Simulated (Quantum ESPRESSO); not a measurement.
Cs2InSbCl6: field gradients at the nuclei

```yaml
crystal:
  lattice:
    - [0.00000, 5.67107, 5.67107]
    - [5.67107, 0.00000, 5.67107]
    - [5.67107, 5.67107, 0.00000]
  atoms:
    - { symbol: Cs, position: [0.75000, 0.75000, 0.75000] }
    - { symbol: Cs, position: [0.25000, 0.25000, 0.25000] }
    - { symbol: In, position: [0.50000, 0.50000, 0.50000] }
    - { symbol: Sb, position: [0.00000, 0.00000, 0.00000] }
    - { symbol: Cl, position: [0.76399, 0.23601, 0.23601] }
    - { symbol: Cl, position: [0.23601, 0.76399, 0.76399] }
    - { symbol: Cl, position: [0.23601, 0.76399, 0.23601] }
    - { symbol: Cl, position: [0.76399, 0.23601, 0.76399] }
    - { symbol: Cl, position: [0.23601, 0.23601, 0.76399] }
    - { symbol: Cl, position: [0.76399, 0.76399, 0.23601] }
```
The geometry is a computed Materials Project entry, not a measured one. It is Cs2InSbCl6 in Fm-3m; whether this form has been observed was not checked. Stability against distortions was not tested.

Computed: field gradients by the PAW reconstruction of the field gradient on a scalar-relativistic PBE ground state (a modified build of Quantum ESPRESSO, JTH datasets), 25 Ha, k-mesh 4×4×4 through Γ.

```
site                          site symmetry  Vzz (a.u.)   η_Q  ∣C_Q∣ (MHz)
----------------------------  -------------  ----------  ----  -----------
Cs (atoms 1, 2)                        -43m           0     –    0 (¹³³Cs)
In (atom 3)                            m-3m           0     –    0 (¹¹⁵In)
Sb (atom 4)                            m-3m           0     –    0 (¹²¹Sb)
Cl (atoms 5, 6, 7, 8, 9, 10)            4mm       1.233  0.00  23.7 (³⁵Cl)
```

Quadrupole moments taken as inputs (sizes, barn, from the tables of PySCF and pymatgen): ¹³³Cs 0.00343, ¹¹⁵In 0.77, ¹²¹Sb 0.543, ³⁵Cl 0.0817.

Convention: |Vzz| is the largest principal value, η_Q = (Vxx − Vyy)/Vzz, |C_Q| = |eQVzz/h|. Cores are frozen. Against all-electron runs on small test molecules, this scheme's |Vzz| missed by −3 to −9 % on Cl.
